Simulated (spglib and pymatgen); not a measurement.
Dy in R-3m

Space group R-3m, hexagonal axes (No. 166); a = 3.587 Å, b = 3.587 Å, c = 25.543 Å, α = 90.00°, β = 90.00°, γ = 120.00°

```json
[
 {"atom": "Dy", "site": "3a", "symmetry": "-3m", "x": "0.0000", "y": "0.0000", "z": "0.0000"},
 {"atom": "Dy", "site": "6c", "symmetry": "3m", "x": "0.0000", "y": "0.0000", "z": "0.2220"}
]
```

The cell is strained by -3 % along [100]; perpendicular directions and fractional coordinates are kept.

What space group results, and how do the sites split?

Monoclinic, point group 2/m (order 4, from 12), Pearson symbol mS6. Sites in one of the equivalent settings:

Space group C2/m (No. 12); a = 6.2123 Å, b = 3.4791 Å, c = 8.7625 Å, α = γ = 90.00°, β = 103.67°

```tsv
atom	site	symmetry	x	y	z
Dy	2a	2/m	0.0000	0.0000	0.0000
Dy	4i	m	0.2220	0.0000	0.6661
```

The structure is the DFT-relaxed one (GGA, GGA+U or r2SCAN) of Materials Project entry mp-10658. Worked out with spglib and pymatgen to 0.01 Å.
